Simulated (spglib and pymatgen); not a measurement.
Data:

```
ZnFeH4O2F5
1.0
   -3.80566     5.50624     3.25751
    3.80566    -5.50624     3.25751
    3.80566     5.50624    -3.25751
Zn Fe H O F
2 2 8 4 10
Direct
  0.01200   0.75980   0.25220
  0.50760   0.75980   0.74780
  0.00820   0.25770   0.24950
  0.00820   0.75870   0.75050
  0.55000   0.28530   0.05610
  0.22920   0.49390   0.94390
  0.55000   0.49390   0.26470
  0.22920   0.28530   0.73530
  0.47090   0.03310   0.22900
  0.80410   0.24190   0.77100
  0.47090   0.24190   0.43780
  0.80410   0.03310   0.56220
  0.27020   0.46190   0.80830
  0.65360   0.46190   0.19170
  0.36890   0.05420   0.31470
  0.73950   0.05420   0.68530
  0.09370   0.09370   0.00000
  0.67720   0.01180   0.08060
  0.93120   0.59660   0.91940
  0.67720   0.59660   0.66540
  0.93120   0.01180   0.33460
  0.08960   0.50570   0.16490
  0.34080   0.92470   0.83510
  0.08960   0.92470   0.58390
  0.34080   0.50570   0.41610
  0.92880   0.42880   0.50000
```

Q: Find the space group, the conventional cell and the occupied Wyckoff positions.

A: Orthorhombic, point group mm2, Pearson symbol oI52; the primitive cell holds 26 atoms. Sites, in one of the equivalent choices of origin:

Space group Imm2 (No. 44); a = 7.611 Å, b = 11.012 Å, c = 6.515 Å, α = β = γ = 90.00°

| atom | site | symmetry | x | y | z |
|---|---|---|---|---|---|
| Zn | 4d | m.. | 0.0000 | 0.2522 | 0.2402 |
| Fe | 4c | .m. | 0.2495 | 0.0000 | 0.9918 |
| H | 8e | 1 | 0.3957 | 0.3396 | 0.1104 |
| H | 8e | 1 | 0.3956 | 0.1666 | 0.3625 |
| O | 4d | m.. | 0.0000 | 0.1917 | 0.5381 |
| O | 4d | m.. | 0.5000 | 0.1853 | 0.4458 |
| F | 2a | mm2 | 0.0000 | 0.0000 | 0.9063 |
| F | 8e | 1 | 0.2076 | 0.1270 | 0.1958 |
| F | 8e | 1 | 0.2095 | 0.3744 | 0.2848 |
| F | 2b | mm2 | 0.5000 | 0.0000 | 0.0712 |

The structure is the DFT-relaxed one (GGA, GGA+U or r2SCAN) of Materials Project entry mp-763244. Analysis: spglib and pymatgen, 0.01 Å.
